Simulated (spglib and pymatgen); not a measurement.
PrNdAl6: a form to analyse

An unreduced description of a crystal follows.

```xyz
8
Lattice="-5.2215 2.6392 2.9310 1.1568 2.5113 -7.5052 -0.2973 -1.6865 -6.3157" Properties=species:S:1:pos:R:3 pbc="T T T"
Al    -4.5313     2.3934    -3.2140
Al    -4.6552     1.6903    -5.8471
Al    -3.1263     3.8933    -5.0940
Al    -0.1957     1.6495    -9.4301
Al    -0.0723     2.3496    -6.8083
Al    -1.6106     0.1513    -7.5562
Nd    -2.9710     2.9484    -8.2391
Pr    -1.7594     1.0941    -4.4109
```

### Question
What is the symmetry of this crystal? Give space group, standard cell and sites.

### Answer
Hexagonal, point group -6m2, Pearson symbol hP8; the primitive cell holds 8 atoms. Sites, in one of the equivalent choices of origin:

Space group P-6m2 (No. 187); a = b = 6.5438 Å, c = 4.5990 Å, α = β = 90.00°, γ = 120.00°

```csv
atom,site,symmetry,x,y,z
Pr,1a,-6m2,0.0000,0.0000,0.0000
Nd,1d,-6m2,0.3333,0.6667,0.5000
Al,3k,mm2,0.3899,0.1950,0.5000
Al,3j,mm2,0.5277,0.0554,0.0000
```

Structure: Materials Project mp-1219721, relaxed with DFT. Worked out with spglib and pymatgen to 0.01 Å.
